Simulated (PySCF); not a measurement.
Gas-phase reaction: AlOCl → AlCl + O

Computed with PySCF and rigid-rotor harmonic-oscillator thermochemistry at 1 bar. Table values come from the NASA 1993 polynomials. After a fit of one offset per element over all species, the range-separated, M06-2X, PBE0/def2-QZVP and CCSD(T)/def2-TZVPP enthalpies, where run, lie to one side of the table for AlOCl (+112 kJ/mol), AlCl (-22 kJ/mol): a fault of the table's entry, another state or a shared error of the levels is possible; this was not checked at source. S°(298 K) at PBE0/def2-TZVP differs from the NASA 1993 table for AlOCl (+8 J/mol/K); whether the harmonic model or the table's entry is off was not settled. † marks an energy on the PBE0/def2-TZVP geometry and frequencies; other levels use their own. CCSD(T) freezes the core. 6-31G* has spherical d functions here. Open shells (unrestricted): O (multiplicity 3, electronic degeneracy 9); the rest are closed-shell singlets. Spin-orbit splitting is ignored; it lowers the true energy and changes the entropy of O. B3LYP is the form with VWN-RPA correlation. For this reaction the table lies outside the span of B3LYP, CCSD(T), M06-2X, MP2, PBE0, r2SCAN, ωB97M-V, ωB97X-V in their largest bases here; which side is off was not settled. CCSD(T) isn't extrapolated to the basis-set limit; its ΔH°(298 K) is 360.6 kJ in def2-SVP and 405.4 kJ in def2-TZVPP. The harmonic model lacks anharmonicity and excited electronic states, which grow with temperature; levels with a mode under 35 cm⁻¹ are left out. The table's entry may be an old estimate for AlOCl, AlCl (not checked at source). Warning, large T1 diagnostic: AlOCl (CCSD(T)/def2-SVP†, CCSD(T)/def2-TZVPP†).

log10 K (1 bar standard state):

```json
[
 {"T (K)": "500", "table": "-49.7", "B3LYP/6-31G*": "-32.9", "BLYP/def2-TZVP†": "-39.2", "CCSD(T)/def2-SVP†": "-30.7", "CCSD(T)/def2-TZVPP†": "-35.4"},
 {"T (K)": "600", "table": "-40.2", "B3LYP/6-31G*": "-26.3", "BLYP/def2-TZVP†": "-31.5", "CCSD(T)/def2-SVP†": "-24.4", "CCSD(T)/def2-TZVPP†": "-28.3"},
 {"T (K)": "1000", "table": "-21.1", "B3LYP/6-31G*": "-13.0", "BLYP/def2-TZVP†": "-16.1", "CCSD(T)/def2-SVP†": "-11.9", "CCSD(T)/def2-TZVPP†": "-14.2"},
 {"T (K)": "1200", "table": "-16.4", "B3LYP/6-31G*": "-9.7", "BLYP/def2-TZVP†": "-12.3", "CCSD(T)/def2-SVP†": "-8.7", "CCSD(T)/def2-TZVPP†": "-10.7"},
 {"T (K)": "2500", "table": "-4.1", "B3LYP/6-31G*": "-1.1", "BLYP/def2-TZVP†": "-2.3", "CCSD(T)/def2-SVP†": "-0.6", "CCSD(T)/def2-TZVPP†": "-1.6"}
]
```
Ten kJ in ΔG° is worth 1.04 decades in K at 500 K and 0.21 at 2500 K.
